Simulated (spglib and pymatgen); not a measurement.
Space group Fd-3m, origin choice 1 (No. 227); a = b = c = 10.3936 Å, α = β = γ = 90.00°

```tsv
atom	site	symmetry	x	y	z
Dy	16d	.-3m	0.6250	0.6250	0.6250
Sn	16c	.-3m	0.1250	0.1250	0.1250
O	8b	-43m	0.5000	0.5000	0.5000
O	48f	2.mm	0.0000	0.0000	0.2132
```

**Question.** Decompose the zone-centre vibrations into irreducible representations and say which are IR or Raman active.

**Answer.** Point group m-3m, 22 atoms in the primitive cell, 66 modes. Γ = A1g + Eg + 2T1g + 4T2g + 3A2u + 3Eu + 8T1u + 4T2u. Acoustic: T1u. IR active: 7T1u. Raman active: A1g + Eg + 4T2g. Silent: 2T1g + 3A2u + 3Eu + 4T2u. (Labels as in phonopy's character tables, standard setting.)

Coordinates from mp-20845 of the Materials Project (computed, not measured). (spglib and pymatgen; tolerance 0.01 Å.)
